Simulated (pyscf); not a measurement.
9 silicon, germanium or tin steps of one kind (four-centre exchange, closed-shell): barrier in kcal/mol, from the separated reactants or the lowest minimum found. Optimised with ωB97X-D3(BJ)/def2-SVP in PySCF. Functionals in def2-TZVP; the last column is ωB97M-D3(BJ)/def2-TZVP. Rows were drawn at random from the steps of this kind and element class whose saddle was verified and whose references are stable.

```tsv
step	PBE	M06-2X	r²SCAN	ωB97M-D3(BJ)
HO–Si(OH)(OH)–F + HO–SiH₃ → HO–SiH₂–O–Si(OH)(OH)–F + H₂	25.5	29.9	26.2	29.8
H₃Si–Si(SiH₃)(SiH₃)–Cl + H₂O → HO–SiH₂–Si(SiH₃)(SiH₃)–Cl + H₂	31.4	35.9	32.8	35.8
F–CH₂–SnH₃ + H₂ -> H₃C–SnH₃ + HF	68.7	82.8	73.3	76.5
H₃Si–SiH₂–GeH₂–SiH₃ + HCl -> H₃Si–SiH₂–Cl + H₃Si–GeH₃	31.9	32.9	32.2	35.1
H₃C–Si(CH₃)(CH₃)–OH + H₃C–OH -> H₃C–CH₃ + H₃C–Si(CH₃)(OH)–OH	83.1	90.1	84.8	88.5
H₂N–SiH₃ + F–SiH₃ -> H₂N–SiH₂–F + SiH₄	26.6	31.1	27.2	29.5
HO–Si(SiH₃)(SiH₃)–SiH₃ + SiH₄ → H₃Si–O–Si(SiH₃)(SiH₃)–SiH₃ + H₂	31.0	33.8	31.5	33.7
H₃Si–NH–SiH₃ + HF → F–SiH₂–NH–SiH₃ + H₂	17.8	24.8	18.9	23.3
HO–CH₂–SnH₃ + H₂ -> H₃C–SnH₃ + H₂O	74.3	86.4	78.8	81.6
```

Differences from the last column (kcal/mol): PBE: mean -4.8, median -4.4, mean size 4.8, lower in 9 of 9; M06-2X: mean +1.5, median +1.5, mean size 2.0, lower in 1 of 9; r²SCAN: mean -3.1, median -3.0, mean size 3.1, lower in 9 of 9. PBE is closest for row 7 (2.7 kcal/mol apart) and farthest for row 3 (7.8 kcal/mol). PBE, r²SCAN and M06-2X carry no added dispersion term. The last column is a level with limits of its own. Each barrier is that of the saddle found. Elements up to Kr have no core potential and no relativistic terms here. Elements past Kr carry the def2 core potentials, without spin-orbit coupling.
